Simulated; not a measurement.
The slab is Si(100) 2x1 dimer surface, one row of 4 dimers, 5 layers, bottom layer H-capped and fixed, every top atom capped by F; cell 7.7 x 15.3 Å; one F removed; about 5 Å thick over the host's atoms, 24 atoms held; the lower dihydride is canted and the layers over it are shifted sideways by a few tenths of an Å, alike in all states. The numbers are results of PBE-D3(BJ) (plane waves to 420 eV, PAW), not measurements. Sampling: 2x1x1 k points. The slab states are spin-polarised. Results hold for this slab, coverage and mesh. Barriers come from a climbing-image nudged elastic band between relaxed ends, or a saddle search from its top (force threshold 0.05 eV/Å), without zero-point or thermal terms. The saddle order is not shown. The ends were relaxed from one prepared geometry each.

The reaction: F moves into the neighbouring vacancy of the F layer (interdimer, along the row). Bonds to break: Si(3)-F(31). Bonds to form or keep: F(31)-Si(34).

Relaxed start, atoms near the reaction:

```
atom    x (Å)   y (Å)  z (Å)
------  -----  ------  -----
Si(1)   1.670   4.486  7.598
Si(2)   4.088   0.655  7.596
Si(3)   4.094   4.487  7.597
Si(4)   1.033   2.570  6.390
Si(5)   1.038   6.397  6.389
Si(6)   4.723   2.569  6.390
Si(7)   4.725   6.405  6.391
Si(8)   2.878   2.471  4.932
Si(9)   2.880   6.300  4.930
Si(10)  6.711   2.536  5.113
Si(11)  6.713   6.372  5.114
Si(13)  2.875   4.372  3.598
F(28)   4.654   0.634  9.114
F(30)   1.105   4.468  9.116
F(31)   4.656   4.468  9.118
Si(32)  1.674   8.322  7.584
Si(34)  4.066   8.323  7.548
Si(35)  4.096  12.159  7.598
Si(36)  1.040  10.243  6.389
Si(38)  4.730  10.239  6.390
Si(40)  2.883  10.142  4.934
Si(42)  6.717  10.203  5.113
Si(44)  2.877   8.213  3.606
F(60)   1.091   8.301  9.096
F(62)   4.658  12.136  9.119
```

Problem. What does the calculation give for this step?

Solution. Barrier 2.06 eV forward and 2.06 eV back, reaction energy 0.00 eV. The cell's magnetic moment is 1.0 μB at the start and 1.0 μB at the end.

Problem. How long are the bonds that change, at the top of the path?

Solution. 
```tsv
pair	start (Å)	top (Å)	end (Å)
Si(3)-F(31)	1.62	2.04	4.15
F(31)-Si(34)	4.20	2.06	1.62
```
